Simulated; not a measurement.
**Energy from pressure between two volumes: TiO2 (Cmm2, 6 atoms in the cell)**

```
CELL_PARAMETERS angstrom
      4.57623     0.00000     0.00000
      0.00000     4.57623     0.00000
      0.00000     0.00000     2.95112
ATOMIC_POSITIONS crystal
  Ti 0.00000 0.00000 0.01694
  Ti 0.50000 0.50000 0.50000
  O  0.30500 0.30500 0.00000
  O  0.80500 0.19500 0.50000
  O  0.19500 0.80500 0.50000
  O  0.69500 0.69500 0.00000
```

Level of theory: PBE, PAW files (plane waves).

Settings: basis.ecutwfc = 1010 eV; kpoints.mp_grid.grid = 5 5 7; hamiltonian.xc = pbe; hamiltonian.pseudopotentials = {kind: paw} (the program's default PAW files); scf.occupations.method = fermi_dirac; scf.occupations.width = 0.05 eV. This cutoff ends a ladder whose last two steps agree within 1 meV/atom.

The second cell is the first with its lattice scaled by 0.98, at the same fractional positions.

The starting cell has typed, rounded lattice constants, without a prior relaxation at this level. Its lattice was rescaled by up to half a per cent. One atom was moved a little off its site on purpose. The program's pressure includes its estimate of the finite-basis (Pulay) stress.

| cell | volume (Å³/atom) | pressure (GPa) | F less the first cell's (meV/atom) |
|---|---|---|---|
| first | 10.3003 | 7.84 | 0.00 |
| second | 9.6946 | 25.77 | ? |

Task: Estimate the energy of the second cell from the pressures, and the bulk modulus between the two volumes.

Result: With P = −dF/dV, the trapezoid gives ΔF ≈ −(P₁ + P₂)/2 · ΔV = −(16.805 GPa) · (-0.6057 Å³) = 63.53 meV/atom (1 eV/Å³ = 160.22 GPa). The modulus at fixed fractional positions is B = −ΔP/Δln V = 296 GPa, a mean over the interval; zero pressure lies outside it, so this is not the modulus at equilibrium. P(V) is curved, so the trapezoid lies high by about |ΔV|³·B·(1 + B′)/(12·V̄²) = 1.71 meV/atom for an assumed B′ = 4, which leaves 61.82 meV/atom. The runs gave 61.83 meV/atom, a miss of 0.01 meV/atom. Cases were kept where this miss is small, so the page shows the method and is no test of it.

Left out of this page: 15 runs of the series outside the window shown, repeating another row's setting, or not comparable.

Keys are those of the program.
